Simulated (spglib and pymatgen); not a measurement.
Space group Cmce (No. 64); a = 5.281 Å, b = 12.950 Å, c = 5.583 Å, α = β = γ = 90.00°

| atom | site | symmetry | x | y | z |
|---|---|---|---|---|---|
| Pr | 8f | m.. | 0.0000 | 0.1387 | 0.4834 |
| Cu | 4a | 2/m.. | 0.0000 | 0.0000 | 0.0000 |
| O | 8f | m.. | 0.0000 | 0.1860 | 0.0685 |
| O | 8e | .2. | 0.2500 | 0.4849 | 0.2500 |

### Question
With the formal charges Pr +3, Cu +2, O -2, give the electrostatic site potentials and the Ewald energy per formula unit.

### Answer
Ewald energy -195.81 eV per Pr2CuO4 (-18892 kJ/mol). Potentials: Pr (8f) -28.34 V, Cu (4a) -27.24 V, O (8f) 20.25 V, O (8e) 21.52 V (zero of potential: the cell average). This is the point-charge term alone, without repulsion, polarisation or covalency.

Coordinates from mp-16115 of the Materials Project (computed, not measured). (spglib and pymatgen; tolerance 0.01 Å.)
